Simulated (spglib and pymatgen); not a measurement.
## Hf2PbC in P6₃/mmc

Space group P6₃/mmc (No. 194); a = b = 3.3660 Å, c = 14.5699 Å, α = β = 90.00°, γ = 120.00°

```json
[
 {"atom": "Hf", "site": "4f", "symmetry": "3m.", "x": "0.3333", "y": "0.6667", "z": "0.0816"},
 {"atom": "Pb", "site": "2d", "symmetry": "-6m2", "x": "0.6667", "y": "0.3333", "z": "0.2500"},
 {"atom": "C", "site": "2a", "symmetry": "-3m.", "x": "0.0000", "y": "0.0000", "z": "0.0000"}
]
```

**Question.** Expand the sites to the full conventional cell.

**Answer.** 8 atoms, in fractional coordinates:

| atom | x | y | z |
|---|---|---|---|
| Hf | 0.3333 | 0.6667 | 0.0816 |
| Hf | 0.3333 | 0.6667 | 0.4184 |
| Hf | 0.6667 | 0.3333 | 0.5816 |
| Hf | 0.6667 | 0.3333 | 0.9184 |
| Pb | 0.3333 | 0.6667 | 0.7500 |
| Pb | 0.6667 | 0.3333 | 0.2500 |
| C | 0.0000 | 0.0000 | 0.0000 |
| C | 0.0000 | 0.0000 | 0.5000 |

Structure: Materials Project mp-1079076, relaxed with DFT. Worked out with spglib and pymatgen to 0.01 Å.
